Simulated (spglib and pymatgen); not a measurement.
This cell was written in a non-standard basis with a shifted origin.

```xyz
10
Lattice="-4.7284 -4.0224 5.7917 -2.4470 -1.3483 13.5199 -2.4645 3.9476 -7.1010" Properties=species:S:1:pos:R:3 pbc="T T T"
Mn    -6.0706    -1.9273    13.2662
Mn    -3.7152     2.7319     0.0599
Rb    -5.7341     0.5873     4.4646
Rb    -6.3593    -3.1185     8.1112
Rb    -3.2434    -2.6986     4.5876
Rb    -4.0517     0.2173     8.8615
Se    -2.3958     0.5630     5.6952
Se    -5.2672     0.9251     1.0346
Se    -7.3901     0.2416     7.6309
Se    -2.0717     1.2278    -1.2285
```

**Question.** Reduce this cell to its standard setting and name the space group.

**Answer.** Orthorhombic, point group mmm, Pearson symbol oI20; the primitive cell holds 10 atoms. Sites, in one of the equivalent choices of origin:

Space group Ibam (No. 72); a = 7.311 Å, b = 13.806 Å, c = 6.654 Å, α = 90.00°, β = 90.00°, γ = 90.00°

| atom | site | symmetry | x | y | z |
|---|---|---|---|---|---|
| Rb | 8j | ..m | 0.1668 | 0.1465 | 0.0000 |
| Mn | 4b | 222 | 0.0000 | 0.5000 | 0.2500 |
| Se | 8j | ..m | 0.1875 | 0.3982 | 0.0000 |

Coordinates from mp-8717 of the Materials Project (computed, not measured). By spglib and pymatgen, symprec 0.01 Å.
